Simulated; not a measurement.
# Random alloy of the tetragonal HfO2 with Si on Hf sites line, x = 0.25 (96 atoms), relaxed: mesh and functional compared

Which bonds does the relaxation leave, and how do the Kohn-Sham gap, forces and pressure change with k-mesh and functional?

Calculated with an electronic-structure code: Kohn-Sham DFT, PBE, PAW (set soft_2), plane waves; cutoff 420 eV, k-mesh 2×2×2, fermi-dirac smearing of 0.025 eV.

**The cell**

The cell holds 96 atoms: 24 Hf, 64 O and 8 Si. Its edges and angles: a = 9.976 Å, b = 9.976 Å, c = 10.277 Å, α = 90.0°, β = 90.0°, γ = 90.0°. It derives from HfO2 (tetragonal HfO2 with Si on Hf sites) and SiO2, repeated 2×2×2. Tetragonal HfO2 with Si on Hf sites: 96 atoms, 8 of 32 Hf sites given to Si at random, cell and internal coordinates interpolated linearly between the end members (Vegard's rule); not relaxed, displaced by a Gaussian of 0.02 Å. Lattice constants are starting values near those of PBE.

Cell and atoms were relaxed with PBE. The walk converged after 15 steps by the program's count, with a largest force component of 0.0316 eV/Å; it began at an r.m.s. force component of 1.1 eV/Å. The edges went from 9.976, 9.976, 10.277 to 10.018, 9.919, 10.530 Å, and the volume from 10.655 to 10.896 Å³ an atom (+2.3 %).

The input of the reference single point:

```yaml
crystal:
  lattice:
    - [10.01712, -0.06904, 0.09859]
    - [-0.06904, 9.91858, 0.06799]
    - [0.10156, 0.07004, 10.52978]
  atoms:
    - { symbol: Hf, position: [0.2769, 0.39084, 0.135] }
    - { symbol: Hf, position: [0.24244, 0.14074, 0.37215] }
    - { symbol: O, position: [0.10572, 0.96423, 0.007] }
    - { symbol: O, position: [0.13374, 0.01313, 0.2608] }
    [... 90 atom lines left out ...]
    - { symbol: O, position: [0.69091, 0.737, 0.93811] }
    - { symbol: O, position: [0.61986, 0.77918, 0.69565] }
kpoints:
  mp_grid: { grid: [2, 2, 2] }
hamiltonian:
  xc: pbe
scf:
  occupations: { method: fermi_dirac, width: 0.025 }
output:
  forces: true
  stress: true
  populations: true
  dos:
    method: { smearing: { sigma: 0.08 } }
    de: 0.05
    projected: { site_lists: { Hf: [Hf], O: [O], Si: [Si] } }
  eigenvalues: true
  write_density: true
  write_potential: true
  volumetric_format: npy
```

**Bonds after relaxation**

Bonds by pair of elements; cutoffs follow the first minimum of g(r), held within bounds set by covalent radii, and pairs that aren't listed don't count as bonded:

```tsv
pair A-B	cutoff (Å)	bonds	mean length (Å)	spread (Å)	shortest (Å)	B about A	A about B
O-Hf	2.82	182	2.22	0.172	1.98	2.84	7.58
O-Si	2.16	34	1.71	0.068	1.61	0.531	4.25
```

How many atoms have how many bonded neighbours:

```tsv
element	mean	2	3	4	5	7	8
Hf	7.58	0	0	0	0	10	14
O	3.38	1	38	25	0	0	0
Si	4.25	0	0	6	2	0	0
```

**Levels of theory**

Single points at the relaxed geometry:

| functional | k-mesh | Kohn-Sham gap (eV) | pressure (GPa) | r.m.s. force component (eV/Å) | SCF cycles | time |
| --- | --- | --- | --- | --- | --- | --- |
| PBE | 2×2×2 | 4.193 | 0.01 | 0.006 | 9 | 6.9 s |
| PBE | 3×3×3 | 4.193 | 0.01 | 0.006 | 9 | 17 s |
| PBE | 1×1×1 | 4.186 | 0.03 | 0.013 | 9 | 3.8 s |
| HSE06 | 1×1×1 | 5.866 | -6.41 | 0.129 | 21 | 53 s |
| r2SCAN | 2×2×2 | 4.723 | -6.18 | 0.101 | 10 | 13 s |
| PBEsol | 2×2×2 | 4.102 | -6.99 | 0.047 | 10 | 9.6 s |

The gap is that between the highest filled and lowest empty Kohn-Sham level on the run's k-points. Cutoffs: 420 eV for PBE, HSE06 and PBEsol; 500 eV for r2SCAN.

**Findings**

The relaxation changed a cell angle by 1.1°, the edge ratios by 3.0 % and moved atoms by 0.40 Å r.m.s., so the cell may have left the structure that it is named for. The Kohn-Sham gap is 4.19 eV with PBE on the 2×2×2 mesh and 4.19 eV on 3×3×3. On the 1×1×1 mesh HSE06 changes the gap by +1.68 eV against PBE. Carrying that shift over to the 3×3×3 mesh gives 4.19 + 1.68 = 5.87 eV, an estimate that takes the shift to be alike at all k-points. On the reference's mesh the gap changes with r2SCAN by +0.53 eV and PBEsol by -0.09 eV. Against the reference the pressure changes with r2SCAN by -6.2 GPa and PBEsol by -7.0 GPa; a negative change means a smaller volume than PBE would take. The denser mesh moves the energy by -0.0 meV/atom and the pressure by +0.00 GPa.

Limits: All single points share the geometry relaxed with PBE. One random arrangement of the atoms on their sites. Spin–orbit coupling is left out, which matters for the levels of the heavy elements. In some runs the program notes that it cut back its plan to fit the GPU's memory, the exchange threshold is loose for the stress and the SCF threshold is loose for the stress.

Measured cost of this study's runs, whether or not they are used above (Hf3SiO8, 96 atoms), all on 1 × NVIDIA H100 80GB HBM3 with 5 threads of AMD EPYC 7R13 (Zen 3), shared host:

| run | level | k-mesh | cutoff | wall time |
| --- | --- | --- | --- | --- |
| SCF | PBE | 2×2×2 | 420 eV | 7.5 s |
| cell relaxation | PBE | 2×2×2 | 420 eV | 90 s |
| SCF and DOS | PBE | 2×2×2 | 420 eV | 6.9 s |
| SCF and DOS | PBE | 3×3×3 | 420 eV | 17 s |
| SCF and DOS | PBE | 1×1×1 | 420 eV | 3.8 s |
| SCF and DOS | HSE06 | 1×1×1 | 420 eV | 53 s |
| SCF and DOS | r2SCAN | 2×2×2 | 500 eV | 13 s |
| SCF and DOS | PBEsol | 2×2×2 | 420 eV | 9.6 s |

[Logs are printed without paths, hosts, clocks, repeated set-up lines and the standing remarks that a program may print on its own settings, such as how far it seeks lower states.]

[Hosts, paths, dates, database ids (printed as entryN), source tags and the programs' standing remarks are cut or masked in the printed files.]
